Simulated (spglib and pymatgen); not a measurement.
Space group I4/mcm (No. 140); a = 12.603 Å, b = 12.603 Å, c = 6.358 Å, α = 90.00°, β = 90.00°, γ = 90.00°

| atom | site | symmetry | x | y | z |
|---|---|---|---|---|---|
| Nd | 16k | m.. | 0.0861 | 0.2174 | 0.0000 |
| Nd | 4b | -42m | 0.0000 | 0.5000 | 0.2500 |
| Tl | 8h | m.2m | 0.3400 | 0.1600 | 0.0000 |
| Tl | 4a | 422 | 0.0000 | 0.0000 | 0.2500 |

Problem. How many optical modes are there at Γ, of which symmetry, and which show in IR and Raman spectra?

Solution. Point group 4/mmm, 16 atoms in the primitive cell, 48 modes. Γ = 3A1g + 4A2g + 3B1g + 4B2g + 5Eg + A1u + 4A2u + 2B1u + B2u + 8Eu. Acoustic: A2u + Eu. IR active: 3A2u + 7Eu. Raman active: 3A1g + 3B1g + 4B2g + 5Eg. Silent: 4A2g + A1u + 2B1u + B2u. (Labels as in phonopy's character tables, standard setting.)

Coordinates from mp-1105755 of the Materials Project (computed, not measured). By spglib and pymatgen, symprec 0.01 Å.
